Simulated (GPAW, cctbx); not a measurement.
# (TiC)2(NbC)2: what bonding does to one electron reflection, worked out

(TiC)2(NbC)2, P4/nmm (no. 129, origin choice 1), a = 3.1226 Å, b = 3.1226 Å, c = 8.8221 Å, α = 90.00°, β = 90.00°, γ = 90.00°.

```csv
atom,mult.,x,y,z
Nb1,2,1/2,0,0.3675
Ti1,2,1/2,0,0.8804
C1,2,0,1/2,0.8779
C2,2,0,1/2,0.3714
```

The cell is a (TiC)2(NbC)2 superlattice along [001] of the rock-salt type, started at the mean lattice constant and relaxed freely, with no substrate.

A DFT run (GPAW, PBE, 550 eV, 8×8×3 k-points (along the axes of the calculation cell), Fermi–Dirac width 0.1 eV) gives the static X-ray structure factor of 001 as 22.259 e for the conventional cell; superposed free atoms give 22.419 e. **Problem.** Find the Fourier component V of the crystal potential and the two-beam extinction distance at 200 kV in both cases.

**1. Geometry**

The cell volume is Ω = 86.02 Å³ and d(001) = 8.8221 Å, so g = 1/d = 0.1134 Å⁻¹.

**2. The nuclei**

Electrons feel nuclei as well as electrons, so the nuclear charges are summed with the same phases.

Phase sums Σ exp(2πi h·x), turned so that the total is real and positive: Nb +1.346, Ti -1.461, C -0.059. Then F_Z = 41 × (+1.346) + 22 × (-1.461) + 6 × (-0.059) = 22.68 e. The electron term has the same sign for this reflection.

**3. Mott–Bethe**

Poisson's equation, term by term, gives V = (e/4πε₀)(F_Z − F)/(πΩg²), with e/4πε₀ = 14.3996 V Å.

The prefactor is 14.3996 × 8.8221²/(π × 86.02) = 4.14701 V per electron. Free atoms: (22.68 − 22.419) × 4.14701 = 1.084 V. Crystal: (22.68 − 22.259) × 4.14701 = 1.747 V. F changes by -0.71 % and V by +61.2 %: the same 0.16 e is measured against F_Z − F = 0.3 e in place of F = 22.4 e.

**4. Extinction distance**

In the two-beam case ξ = 1/(λU) with U = 2γm₀eV/h², that is ξ = 150.41 V Å²/(γλV).

At 200 kV, λ = 0.02508 Å and γ = 1.3914. Free atoms: ξ = 3977 Å. Crystal: ξ = 2467 Å. The thickness fringes go as sin²(πt/ξ), so the two patterns slip by a quarter of a period when t|1/ξ₁ − 1/ξ₀| = 1/4, at t ≈ 162 nm. Thermal motion, absorption and many-beam coupling, left out here, change a real pattern.

**5. Answer**

V(001) is 1.75 V against 1.08 V, and ξ is 2467 against 3977 Å. Limits: static atoms, two beams.

Run times and hardware (TiNbC2), on shared hosts:

| program | run | level | atoms | k-mesh | cutoff | hardware | wall time |
| --- | --- | --- | --- | --- | --- | --- | --- |
| GPAW | relaxation | PBE | 8 | 7×7×3 | 670 eV | 4 MPI ranks of Arm Neoverse V1 | 2.1 min |
| GPAW | SCF and density | PBE | 8 | 8×8×3 | 550 eV | 4 MPI ranks of Arm Neoverse V1 | 34 s |
| cctbx | structure factors | – | – | – | – | 1 thread of Arm Neoverse V1 | 0.3 s |

Each time is that of one step. Some steps read the files of earlier runs, which need not all be listed here.

[Outputs are excerpts: Python notices, other lines and further rows are left out; steps that failed or that the build refused (PBEsol, TPSS) are not shown.]

[Logs are printed without paths, hosts, clocks, repeated set-up lines and the standing remarks that a program may print on its own settings, such as how far it seeks lower states.]
